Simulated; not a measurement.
Subject: the energy of one form of BeSe over another. The value is E(A) − E(B), in meV per atom.

A: BeSe (rock salt, Fm-3m), 2 atoms in the cell; this is a structure built by hand that this text hasn't matched to a measured one; metallic (partly filled levels) with PBE, k-point mesh 12×12×12 on the run's own vectors.
```yaml
crystal:
  lattice:
    - [0.00000, 2.46003, 2.46003]
    - [2.46003, 0.00000, 2.46003]
    - [2.46003, 2.46003, 0.00000]
  atoms:
    - { symbol: Be, position: [0.00000, 0.00000, 0.00000] }
    - { symbol: Se, position: [0.50000, 0.50000, 0.50000] }
```

B: BeSe (wurtzite, P6₃mc), 4 atoms in the cell; this is a structure built by hand that this text hasn't matched to a measured one, k-point mesh 12×12×6 on the run's own vectors.
```xyz
4
Lattice="3.6502 0.0000 0.0000 -1.8251 3.1612 0.0000 0.0000 0.0000 6.0196" Properties=species:S:1:pos:R:3 pbc="T T T"
Be     0.0000     2.1074    -0.0031
Se     1.8251     1.0537     0.7555
Be     1.8251     1.0537     3.0067
Se     0.0000     2.1074     3.7653
```

Plane-wave PAW calculations with the program, its default PAW set, cutoff 420 eV. The structures are at rest with PBE; other levels are single points on them. HSE06 runs on coarser k-point meshes, mended by the PBE difference between the two meshes. Neutral cells; Fermi-Dirac smearing of at most 0.05 eV in the solids, energies taken to zero width. The lattices are those relaxed with PBE, so at other levels the solids can be strained, which adds to the spread. A dispersion term (D3(BJ), or D4 for r2SCAN) was computed beside these levels and is taken off wherever the name lacks it. Nuclei at rest; no vibrational terms. The state moves with the level: A is free of partly filled levels with HSE06 but metallic or partly filled with PBE. No phonons were computed, so the higher form may be unstable once its symmetry is let go.

Task: Estimate the value that HSE06 returns for this input.

Result: 590 meV/atom for A less B, so BeSe (wurtzite, P6₃mc) (B) lies lower.

Task: List the value at the remaining levels and say how far they part.

Result: 
```
Level  value (meV/atom)  less HSE06
-----  ----------------  ----------
PBE                 541         -49
```

The levels span 49 meV/atom, from PBE (541) to HSE06 (590).
